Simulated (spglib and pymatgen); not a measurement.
**Nd3TaO7: one structure**

An unreduced description of a crystal follows.

```cif
data_Nd6O14Ta2
_chemical_formula_sum 'Nd6 O14 Ta2'
_space_group_name_H-M_alt 'P 1'
_space_group_IT_number 1
_cell_length_a 10.84643
_cell_length_b 7.63992
_cell_length_c 6.64210
_cell_angle_alpha 54.893
_cell_angle_beta 66.103
_cell_angle_gamma 45.221
loop_
_space_group_symop_operation_xyz
  'x, y, z'
loop_
_atom_site_label
_atom_site_type_symbol
_atom_site_fract_x
_atom_site_fract_y
_atom_site_fract_z
_atom_site_occupancy
Nd1 Nd 0.81267 0.11157 0.60460 1
Nd2 Nd 0.56267 0.86229 0.06828 1
Nd3 Nd 0.31267 0.61301 0.53196 1
Nd4 Nd 0.31267 0.14789 0.53196 1
Nd5 Nd 0.81267 0.57669 0.60460 1
Nd6 Nd 0.06267 0.36229 0.06828 1
O1 O 0.53317 0.32255 0.82422 1
O2 O 0.03317 0.57849 0.31234 1
O3 O 0.09217 0.76355 0.82422 1
O4 O 0.53317 0.70509 0.82422 1
O5 O 0.59217 0.40203 0.31234 1
O6 O 0.81267 0.47776 0.33734 1
O7 O 0.81267 0.16969 0.95348 1
O8 O 0.31267 0.98282 0.32722 1
O9 O 0.03317 0.96103 0.31234 1
O10 O 0.81267 0.74176 0.80934 1
O11 O 0.31267 0.24682 0.79922 1
O12 O 0.09217 0.14609 0.82422 1
O13 O 0.31267 0.55489 0.18308 1
O14 O 0.59217 0.01949 0.31234 1
Ta1 Ta 0.56267 0.36229 0.06828 1
Ta2 Ta 0.06267 0.86229 0.06828 1
```

**Question.** Find the space group, the conventional cell and the occupied Wyckoff positions.

**Answer.** Orthorhombic, point group mmm, Pearson symbol oS44; the primitive cell holds 22 atoms. Sites, in one of the equivalent choices of origin:

Space group Cmcm (No. 63); a = 7.6399 Å, b = 10.8675 Å, c = 7.6991 Å, α = β = γ = 90.00°

```json
[
 {"atom": "Nd", "site": "4b", "symmetry": "2/m..", "x": "0.0000", "y": "0.5000", "z": "0.0000"},
 {"atom": "Nd", "site": "8g", "symmetry": "..m", "x": "0.2674", "y": "0.2682", "z": "0.2500"},
 {"atom": "Ta", "site": "4a", "symmetry": "2/m..", "x": "0.0000", "y": "0.0000", "z": "0.0000"},
 {"atom": "O", "site": "4c", "symmetry": "m2m", "x": "0.0000", "y": "0.0574", "z": "0.7500"},
 {"atom": "O", "site": "4c", "symmetry": "m2m", "x": "0.0000", "y": "0.6345", "z": "0.2500"},
 {"atom": "O", "site": "4c", "symmetry": "m2m", "x": "0.0000", "y": "0.3705", "z": "0.2500"},
 {"atom": "O", "site": "16h", "symmetry": "1", "x": "0.1913", "y": "0.1220", "z": "0.0295"}
]
```

The structure is the DFT-relaxed one (GGA, GGA+U or r2SCAN) of Materials Project entry mp-31417. Analysis: spglib and pymatgen, 0.01 Å.
